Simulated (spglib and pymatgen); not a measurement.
LiYbBi: orthorhombic, a = 7.7748 Å, b = 4.7653 Å, c = 8.4620 Å, α = 90.00°, β = 90.00°, γ = 90.00°.

Compute d for (3 1 -1) and (3 0 -2) and their interplanar angle.

d(3 1 -1) = 2.199 Å, d(3 0 -2) = 2.210 Å, angle between normals 30.8°; both lie in the zone [-2 3 -3].

Compute d for (023) and (131) and their interplanar angle.

d(023) = 1.820 Å, d(131) = 1.531 Å, angle between normals 31.5°; both lie in the zone [-7 3 -2].

Compute d for (-2 3 -1) and (113) and their interplanar angle.

d(-2 3 -1) = 1.449 Å, d(113) = 2.317 Å, angle between normals 78.9°; both lie in the zone [2 1 -1].

The structure is the DFT-relaxed one (GGA, GGA+U or r2SCAN) of Materials Project entry mp-1095265. Worked out with spglib and pymatgen to 0.01 Å.
